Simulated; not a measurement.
# Transmission past a defect: armchair graphene nanoribbon (N = 6, H edges), O in place of one C, part 2 of 4

Aim: how much does this defect scatter, and at which energies?

DFT PBE, plane waves, PAW; relaxation of a wire's period (the session's first sound run).

So far. Step 2 (Relaxation of atoms and period): The cell's length comes to 4.312 Å with spin left out.

### Step 3. The perfect wire

This step: DFT PBE, plane waves, PAW; channels and complex bands of a perfect wire.

At the relaxed period the Bloch states of the perfect wire are found at each energy: those that move forward count the open channels, and those that decay describe how a disturbance dies away inside the wire itself. An energy step of 0.035 eV is under the 0.039 eV that the program asks for its thermal average at 300 K.

Input file input.yaml:

```yaml
crystal:
  lattice:
    - [15.002, 0.0, 0.0]
    - [0.0, 7.0, 0.0]
    - [0.0, 0.0, 4.3118171756]
  atoms:
    - { symbol: C, position: [0.296865116, 0.5, 0.007077224] }
    - { symbol: C, position: [0.458616958, 0.5, 0.000435019] }
    - { symbol: C, position: [0.623195498, 0.5, 0.998311204] }
    - { symbol: C, position: [0.296865116, 0.5, 0.326256109] }
    - { symbol: C, position: [0.458616958, 0.5, 0.332898314] }
    - { symbol: C, position: [0.623195498, 0.5, 0.33502213] }
    - { symbol: H, position: [0.767085672, 0.5, 0.38817803] }
    - { symbol: H, position: [0.232914328, 0.5, 0.445155303] }
    - { symbol: C, position: [0.376804502, 0.5, 0.498311204] }
    - { symbol: C, position: [0.541383042, 0.5, 0.500435019] }
    - { symbol: C, position: [0.703134884, 0.5, 0.507077224] }
    - { symbol: C, position: [0.376804502, 0.5, 0.83502213] }
    - { symbol: C, position: [0.541383042, 0.5, 0.832898314] }
    - { symbol: C, position: [0.703134884, 0.5, 0.826256109] }
    - { symbol: H, position: [0.232914328, 0.5, 0.88817803] }
    - { symbol: H, position: [0.767085672, 0.5, 0.945155303] }
kpoints:
  mp_grid: { grid: [1, 1, 19] }
scf:
  occupations: { method: fermi_dirac, width: 0.05 }
hamiltonian:
  xc: pbe
output:
  transmission:
    e_range: [-1.26, 1.26]
    de: 0.035
    kmesh: [1, 1]
    reduced_basis: true
    leads: [[0, 0]]
basis:
  ecutwfc: "350 eV"
```

Run with:

```console
$ dft run input.yaml --threads 4 --pin off --max-ram 16384MiB --backend cpu --events-out ev --progress --plain --runs-dir out
```

Numbers of over 12 decimals in the logs are rounded to 6 here.

What it wrote:

```text
Warning: basis.ecutwfc = 350 eV is below the records' recommended 420 eV, and the density's cutoff is lower with it unless basis.ecutrho_ratio is high enough to keep the records' density cutoff: compare with a run at a higher cutoff
[...]
Crystal: 16 atoms, lattice volume = 452.801 Å³
Basis set: ecut = 350 eV, 6745 PW (Γ)
Bands: 42, of which v1, the nominal top of the filled ones, is band 26 counted from 1 (25 counted from 0)
Symmetry: 8 space group operations
[...]
k-points: 10 of 19
[...]
SCF iter   1: F=—  HF=-3074.216699 eV  |F-HF|=—  |Δ(HF+E_count)|=         —  Δρ=2.85e-3  dr2=1.03e-1  ethr=1.77e-3  ⟨swp⟩=9.7  Hψ=2523  notcnv=0  defer=51
[...]
SCF iter   7: F=-3074.200172 eV  HF=-3074.200172 eV  |F-HF|=4.19e-8  |Δ(HF+E_count)|=   6.94e-7  Δρ=3.90e-6  dr2=4.03e-8  ethr=1.92e-10  ⟨swp⟩=18.5  Hψ=2780  notcnv=0
SCF 1 converged in 7 iterations: F = -3074.200172 eV  dr2 = 4.03e-8
[...]
transmission: 8 of 8 steps passed
Second SCF, for the conductance: iteration 1, dr2 6.153e-8 eV
Second SCF, for the conductance: iteration 2, dr2 1.789e-8 eV
Second SCF, for the conductance: iteration 3, dr2 3.442e-9 eV
transmission: 8 of 8 steps passed
SCF converged after 7 iterations
Free energy (F): -3074.200172 eV
[...]
Internal energy: -3074.200170 eV  (E = F + TS)
E sigma→0 (E₀):  -3074.200171 eV
Entropy (-TS):   -0.000002 eV (-0.000 meV/atom)
Fermi energy:    -1.152799 eV
[...]
--- Band table (eV; the first three rows and the last of 10) ---
  k-point 0: bands = [... 22 lower, -4.5078, -3.0468, -2.7480, -1.7089, -0.5966, 0.4210, 0.5660, 1.5544, ... 12 higher]
  k-point 1: bands = [... 22 lower, -4.5435, -3.1549, -2.7581, -1.8990, -0.4083, 0.5471, 0.5570, 1.5758, ... 12 higher]
  k-point 2: bands = [... 22 lower, -4.6462, -3.4386, -2.7915, -2.2884, -0.0201, 0.5337, 0.8866, 1.6400, ... 12 higher]
  k-point 9: bands = [... 22 lower, -5.5311, -5.2154, -3.9654, -3.7686, 1.0297, 1.2587, 3.0878, 3.2722, ... 12 higher]
--- Transmission ---
  basis      : 769 plane waves across, 8 finite elements along
  points     : 1, standing for a mesh of 1 x 1
  filling    : by a second SCF (3 iterations) under fermi_dirac of width 0.025852 eV on a mesh of 1 x 1 x 47, whose Fermi level is -1.152973 eV
  energies   : 73 from -1.260000 to 1.260000 eV about the Fermi level, 0.035000 eV apart; the leads are filled to 0.000000 eV, and channels, transmission and decay are at 0.000000 eV
  crystal 0  : C12H4, at the sites [0, 0], period 4.3118 Å: whole cells are its period
    offset         : up to 0.0000 Å between an atom of the period and one for which it stands
    filled         : 9.1 meV over the level at which it is neutral
    channels       : 0.000000e0 a spin
    conductance    : 6.9145e4 S/m² at 300 K; may be off by some 0.0 % by where its bands' edges are placed, 5.8 % from the distance to neutral
    slowest decay  : 0.0857 /Å at (0.0000, 0.0000)
```

It took 20 min on 4 threads of Arm Neoverse V1, shared host; peak memory 5.3 GiB; 69 min of CPU time.

Numbers from this step:

```yaml
channels_at_the_energy_nearest_the_fermi_level_one_spin: 0
conductance_of_the_lead_as_this_run_defines_it: 9.37e-10 G₀
slowest_decay_in_the_lead_at_the_energy_nearest_the_fermi_level: 0.0857 Å⁻¹
band_gap: 1.112 eV
```

The open channels of the lead, one spin by energy, zero at the Fermi level:

```csv
energy (eV),"open channels of the lead, one spin"
-1.190,1
-1.085,1
-1.015,1
-0.910,1
-0.805,1
-0.700,1
-0.595,1
-0.490,0
-0.385,0
-0.315,0
-0.210,0
-0.105,0
0.000,0
0.105,0
0.210,0
0.315,0
0.385,0
0.490,0
0.595,1
0.700,1
0.805,1
0.910,1
1.015,1
1.085,1
1.190,1
```

The slowest values at each energy, most degenerate partners merged, listed up to 1.5 1/Å. Im kz of the slowest decaying states against energy, zero at the Fermi level:

```
energy (eV)  decay 1 (Å⁻¹)  decay 2 (Å⁻¹)  decay 3 (Å⁻¹)  decay 4 (Å⁻¹)
      -1.26          0.164          0.465          0.475          0.477
      -1.16          0.173          0.470          0.481          0.489
      -1.05          0.180          0.474          0.487          0.498
      -0.94          0.186          0.478          0.493          0.504
      -0.84          0.192          0.482          0.498          0.508
      -0.77          0.194          0.485          0.502          0.510
      -0.67          0.198          0.488          0.506          0.512
      -0.56         0.0125          0.201          0.492          0.510
      -0.46         0.0514          0.203          0.495          0.510
      -0.35         0.0678          0.204          0.497          0.508
      -0.24         0.0777          0.204          0.500          0.504
      -0.14         0.0833          0.204          0.500          0.502
      -0.04         0.0856          0.203          0.494          0.504
       0.00         0.0857          0.202          0.492          0.505
       0.04         0.0855          0.202          0.490          0.506
       0.14         0.0826          0.199          0.482          0.508
       0.24         0.0763          0.196          0.474          0.509
       0.35         0.0656          0.193          0.464          0.510
       0.46         0.0475          0.188          0.454          0.512
       0.56          0.182          0.442          0.512          0.535
       0.67          0.176          0.429          0.513          0.536
       0.77          0.168          0.414          0.514          0.536
       0.84          0.163          0.403          0.514          0.536
       0.94          0.153          0.385          0.514          0.536
       1.05          0.142          0.364          0.514          0.535
       1.16          0.128          0.340          0.514          0.534
       1.26          0.112          0.311          0.513          0.533
```

By hand: a barrier of this wire, of length L, would pass T ∝ exp(−2κL) at this energy; with κ = 0.0857 Å⁻¹ one decade takes ln 10 / (2κ) = 13.4 Å.

At the computed energy nearest the Fermi level there are 0 channels a spin, and the thermal average gives 9.4e-10 G₀; the gap is 1.11 eV.

(Part 2 of 4 ends here.)

[Logs are printed without paths, hosts, clocks, repeated set-up lines and the standing remarks that a program may print on its own settings, such as how far it seeks lower states.]

[Hosts, paths, dates, database ids (printed as entryN), source tags and the programs' standing remarks are cut or masked in the printed files.]
